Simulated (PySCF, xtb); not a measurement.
CH4Cl2FNSi, SMILES N[Si](Cl)(Cl)CF. Other conformers were not sampled.

Harmonic wavenumbers (cm⁻¹) from xtb with GFN2-xTB at its own minimum, in rising order: 35, 99, 127, 151, 174, 194, 211, 309, 441, 465, 525, 673, 755, 810, 928, 1027, 1201, 1282, 1438, 1484, 2954, 2962, 3474, 3510.

Task: What does PBE-D3(BJ)/def2-SVP (PySCF 2.14.0) give at its own minimum? (An estimate is asked for; the answer gives what the named calculation found.)

Result: 65, 107, 128, 191, 203, 215, 263, 336, 363, 485, 571, 680, 722, 834, 894, 1059, 1196, 1264, 1395, 1478, 2941, 3002, 3495, 3597. Paired by order, the mean absolute difference is 30 cm⁻¹ and the zero-point energies are 36.1 and 36.4 kcal/mol.
